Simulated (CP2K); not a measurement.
## Worked example: self-consistent single point of Y₂Al₃Si₂ (P1, 7 atoms in the cell) in CP2K

Method: PBEsol, GPW, DZVP-MOLOPT-PBE-GTH basis, GTH-PBE potentials (POTENTIAL_UZH) run with CP2K 2026.2.

The input file:

```
&GLOBAL
  PROJECT scf
  RUN_TYPE ENERGY_FORCE
  PRINT_LEVEL MEDIUM
&END GLOBAL
&FORCE_EVAL
  METHOD Quickstep
  STRESS_TENSOR ANALYTICAL
  &DFT
    BASIS_SET_FILE_NAME BASIS_MOLOPT_UZH
    POTENTIAL_FILE_NAME POTENTIAL_UZH
    &QS
      METHOD GPW
      EPS_DEFAULT 1E-11
    &END QS
    &MGRID
      CUTOFF 500
      REL_CUTOFF 50
      NGRIDS 5
    &END MGRID
    &SCF
      SCF_GUESS ATOMIC
      EPS_SCF 1E-6
      MAX_SCF 100
      ADDED_MOS 7
      &DIAGONALIZATION
        ALGORITHM STANDARD
      &END DIAGONALIZATION
      &MIXING
        METHOD BROYDEN_MIXING
        ALPHA 0.3
        NBUFFER 8
      &END MIXING
      &SMEAR ON
        METHOD GAUSSIAN
        SIGMA [eV] 0.1
      &END SMEAR
    &END SCF
    &KPOINTS
      SCHEME MONKHORST-PACK 5 5 3
    &END KPOINTS
    &XC
      &XC_FUNCTIONAL
        &PBE
          PARAMETRIZATION PBESOL
        &END PBE
      &END XC_FUNCTIONAL
    &END XC
    &PRINT
      &MO
        EIGENVALUES T
        OCCUPATION_NUMBERS T
        NDIGITS 8
        FILENAME mo
        &EACH
          QS_SCF 0
        &END EACH
        ADD_LAST NUMERIC
      &END MO
      &MULLIKEN ON
      &END MULLIKEN
    &END PRINT
  &END DFT
  &SUBSYS
    &CELL
      ABC 5.46548100 5.46548123 6.60722950
      ALPHA_BETA_GAMMA 100.35181579 100.35181770 43.38648371
      PERIODIC XYZ
    &END CELL
    &COORD
      SCALED
      Y        0.38260900     0.37927000     0.67463700
      Y        0.62367300     0.61418400     0.32608600
      Al       0.68443100     0.70479800     0.87152100
      Al       0.30487900     0.30932100     0.13353500
      Al      -0.00231800     0.00257600    -0.00553200
      Si       0.91442300     0.90080300     0.36021500
      Si       0.09230400     0.08904900     0.63953900
    &END COORD
    &KIND Y
      BASIS_SET DZVP-MOLOPT-PBE-GTH-q11
      POTENTIAL GTH-PBE-q11
    &END KIND
    &KIND Al
      BASIS_SET DZVP-MOLOPT-PBE-GTH-q3
      POTENTIAL GTH-PBE-q3
    &END KIND
    &KIND Si
      BASIS_SET DZVP-MOLOPT-PBE-GTH-q4
      POTENTIAL GTH-PBE-q4
    &END KIND
  &END SUBSYS
  &PRINT
    &FORCES ON
    &END FORCES
    &STRESS_TENSOR ON
    &END STRESS_TENSOR
  &END PRINT
&END FORCE_EVAL
```

Output, abridged:

```
 GLOBAL| Method name                                                        CP2K
 GLOBAL| Project name                                                        scf
 GLOBAL| Run type                                                   ENERGY_FORCE

 CELL| Volume [angstrom^3]:                                           133.015733
 CELL| Vector a [angstrom]:       5.465     0.000     0.000   |a| =     5.465481
 CELL| Vector b [angstrom]:       3.972     3.754     0.000   |b| =     5.465481
 CELL| Vector c [angstrom]:      -1.187    -0.472     6.483   |c| =     6.607229
 CELL| Angle (b,c), alpha [degree]:                                   100.351816
 CELL| Angle (a,c), beta  [degree]:                                   100.351818
 CELL| Angle (a,b), gamma [degree]:                                    43.386484
 CELL| Numerically orthorhombic:                                              NO
 CELL| Periodicity                                                           XYZ

 DFT| Spin restricted Kohn-Sham (RKS) calculation                            RKS
 DFT| Multiplicity                                                             2
 DFT| Number of spin states                                                    1
 DFT| Charge                                                                   0
 DFT| XC density smoothing                                                  NONE
 DFT| XC derivatives                                                          PW

 QS| Method:                                                                 GPW
 QS| Density plane wave grid type                        NON-SPHERICAL FULLSPACE
 QS| Number of grid levels:                                                    5
 QS| Density cutoff [a.u.]:                                                250.0
 QS| Multi grid cutoff [a.u.]: 1) grid level                               250.0
   [... lines left out ...]
 BRILLOUIN| Wavefunction type                                            COMPLEX
 BRILLOUIN| List of Kpoints [2 Pi/Bohr]                                       38
 BRILLOUIN| Number           Weight            X              Y              Z
 BRILLOUIN|     1           0.02667       -0.40000       -0.40000       -0.33333
 BRILLOUIN|     2           0.02667       -0.40000       -0.40000        0.00000
 BRILLOUIN|     3           0.02667       -0.40000       -0.40000        0.33333
   [... 35 lines left out ...]
 *******************************************************************************

 Extrapolation method: initial_guess

 Re-scaling the density matrix to get the right number of electrons
                  # Electrons              Trace(P)               Scaling factor
                           39                39.000                        1.000

 Number of electrons:                                                         39
 Number of occupied orbitals:                                                 20
 Number of molecular orbitals:                                                27

 Number of orbital functions:                                                117
 Number of independent orbital functions:                                    117
 SCF WAVEFUNCTION OPTIMIZATION

  Step     Update method      Time    Convergence         Total energy    Change
     1 NoMix/Diag. 0.30E+00      -     1.43772808       -91.7292539809 -9.17E+01
     2 Broy./Diag. 0.30E+00      -     0.07221123       -91.2325503147  4.97E-01
     3 Broy./Diag. 0.30E+00      -     0.04225060       -90.9222033098  3.10E-01
     4 Broy./Diag. 0.30E+00      -     0.01448408       -90.5219138970  4.00E-01
     5 Broy./Diag. 0.30E+00      -     0.00198177       -90.4378643254  8.40E-02
     6 Broy./Diag. 0.30E+00      -     0.00107318       -90.4450028607 -7.14E-03
     7 Broy./Diag. 0.30E+00      -     0.00045628       -90.4505821512 -5.58E-03
     8 Broy./Diag. 0.30E+00      -     0.00004571       -90.4518226321 -1.24E-03
     9 Broy./Diag. 0.30E+00      -     0.00001570       -90.4520628822 -2.40E-04
    10 Broy./Diag. 0.30E+00      -     0.00000822       -90.4520400645  2.28E-05
    11 Broy./Diag. 0.30E+00      -     0.00000179       -90.4519958376  4.42E-05
    12 Broy./Diag. 0.30E+00      -     0.00000041       -90.4519850825  1.08E-05
  *** SCF run converged in    12 steps ***

  Electronic density on regular grids:        -39.0000000000       -0.0000000000
  Core density on regular grids:               38.9999999994       -0.0000000006
  Total charge density on r-space grids:       -0.0000000006
  Total charge density g-space grids:          -0.0000000006

  Overlap energy of the core charge distribution:               0.00000000000327
  Self energy of the core charge distribution:               -181.09772397337753
  Core Hamiltonian energy:                                     39.90409238438161
  Hartree energy:                                              65.69399576034181
  Exchange-correlation energy:                                -14.95201032627198
  Smearing free energy correction:                             -0.00033892701026
  Fermi energy:                                                 0.30725935672317

  Total energy:                                               -90.45198508250246
  Total energy (extrapolated to sigma->0):                    -90.45181561899733

                     Mulliken Population Analysis

 #  Atom  Element  Kind  Atomic population                           Net charge
       1     Y        1         11.049398                             -0.049398
       2     Y        1         11.026721                             -0.026721
       3     Al       2          3.020849                             -0.020849
       4     Al       2          3.023393                             -0.023393
       5     Al       2          2.882295                              0.117705
       6     Si       3          3.995169                              0.004831
       7     Si       3          4.002175                             -0.002175
 # Total charge                             39.000000                  0.000000

 ENERGY| Total FORCE_EVAL ( QS ) energy [hartree]            -90.451985040955378

 FORCES| Atomic forces [hartree/bohr]
 FORCES|   Atom     x               y               z               |f|
 FORCES|      1 -5.27264852E-03 -1.84350417E-03  2.23968549E-03   6.01793329E-03
 FORCES|      2  2.32628342E-03  3.22483648E-03 -4.80702987E-03   6.23848548E-03
 FORCES|      3  2.56977735E-03 -4.69842399E-03 -4.18502584E-03   6.79657156E-03
 FORCES|      4 -6.28564983E-04 -2.09466041E-03  1.82208311E-03   2.84652122E-03
 FORCES|      5  3.11563958E-04 -1.35631509E-03  5.64153535E-03   5.81064402E-03
 FORCES|      6 -5.25667359E-03  2.04437992E-03 -2.16642784E-03   6.04197948E-03
 FORCES|      7  5.95115033E-03  4.72130557E-03  1.45578957E-03   7.73474239E-03
 FORCES| Sum     8.87969728E-07 -2.38169664E-06  6.09972567E-07
 FORCES| Total atomic force                                       2.61400758E-06

 STRESS| Analytical stress tensor [bar]
 STRESS|                        x                   y                   z
 STRESS|      x       -9.78711358358E+03  -1.91384427633E+03   1.88719515725E+03
 STRESS|      y       -1.91384427633E+03  -3.64495859267E+03   1.42530817157E+03
 STRESS|      z        1.88719515725E+03   1.42530817157E+03  -1.55943438813E+03
 STRESS| 1/3 Trace                                            -4.99716885479E+03
```

The run converged in 12 iterations.

The starting cell comes from a database of computed structures (which also holds hypothetical and non-ambient phases and stackings), without a prior relaxation at this level. Its atoms were displaced at random from the sites of space group no. 12. Values carry the incompleteness of an atom-centred basis. The potentials were made for another functional than the one used.

Cost on one core of a shared machine: roughly 3 min.
